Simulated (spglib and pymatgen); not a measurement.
Space group P4₂/nmc, origin choice 1 (No. 137); a = 5.565 Å, b = 5.565 Å, c = 7.774 Å, α = 90.00°, β = 90.00°, γ = 90.00°

| atom | site | symmetry | x | y | z |
|---|---|---|---|---|---|
| Cs | 2b | -4m2 | 0.0000 | 0.0000 | 0.5000 |
| Ga | 2a | -4m2 | 0.0000 | 0.0000 | 0.0000 |
| H | 8g | .m. | 0.2334 | 0.0000 | 0.1178 |

Problem. Decompose the zone-centre vibrations into irreducible representations and say which are IR or Raman active.

Solution. Point group 4/mmm, 12 atoms in the primitive cell, 36 modes. Γ = 2A1g + A2g + 4B1g + B2g + 5Eg + A1u + 4A2u + B1u + 2B2u + 5Eu. Acoustic: A2u + Eu. IR active: 3A2u + 4Eu. Raman active: 2A1g + 4B1g + B2g + 5Eg. Silent: A2g + A1u + B1u + 2B2u. (Labels as in phonopy's character tables, standard setting.)

Coordinates from mp-984550 of the Materials Project (computed, not measured). Worked out with spglib and pymatgen to 0.01 Å.
